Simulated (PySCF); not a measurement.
Gas-phase reaction: 3 CH₃NH₂ + 3 InH + C₄H₁₀ (isobutane) ⇌ In(CH₃)₃.NH₃ + 2 In(CH₃)₂NH₂

Energies from PySCF, thermal terms from the rigid-rotor harmonic-oscillator model, ideal gas at 1 bar. † marks an energy on the PBE0/def2-TZVP geometry and frequencies. MP2 and CCSD(T) freeze the core. All species are closed-shell singlets. In: scalar-relativistic def2 core potential, no spin-orbit coupling. Adducts (In(CH₃)₃.NH₃) have no counterpoise correction, and HF, PBE, BLYP, B3LYP and PBE0 lack dispersion. Methyl groups turn as free rotors in In(CH₃)₂NH₂. InH, In(CH₃)₃.NH₃, In(CH₃)₂NH₂: computed as isolated molecules; such fragments, hydroxides, amides, oligomers or adducts are transient or little studied in the gas. MP2 isn't extrapolated to the basis-set limit; its ΔH°(298 K) is -304.5 kJ in def2-SVP and -394.4 kJ in def2-TZVPP. CCSD(T) isn't extrapolated to the basis-set limit. The harmonic model lacks anharmonicity and excited electronic states, which grow with temperature; levels with a mode under 35 cm⁻¹ are left out. Internal rotation in CH₃NH₂, C₄H₁₀ (isobutane) is treated as a harmonic vibration of one conformer, which makes the entropy rough. Soft modes under 120 cm⁻¹ make the harmonic entropy rough for In(CH₃)₃.NH₃, In(CH₃)₂NH₂.

ΔH° and ΔS° at 298 K: CCSD(T)/def2-SVP† -220 kJ, -424 J/K; MP2/def2-TZVPP† -394 kJ, -424 J/K; PBE0/def2-SVP† -216 kJ, -424 J/K.

With the heat capacities included, give log10 K (1 bar) at 1000, 1200, 1600, 1800, 2500 K from CCSD(T)/def2-SVP†, MP2/def2-TZVPP†, PBE0/def2-SVP†.


```tsv
T (K)	CCSD(T)/def2-SVP†	MP2/def2-TZVPP†	PBE0/def2-SVP†
1000	-8.7	0.4	-8.9
1200	-10.2	-2.6	-10.3
1600	-11.9	-6.2	-12.0
1800	-12.5	-7.4	-12.6
2500	-13.6	-9.9	-13.6
```
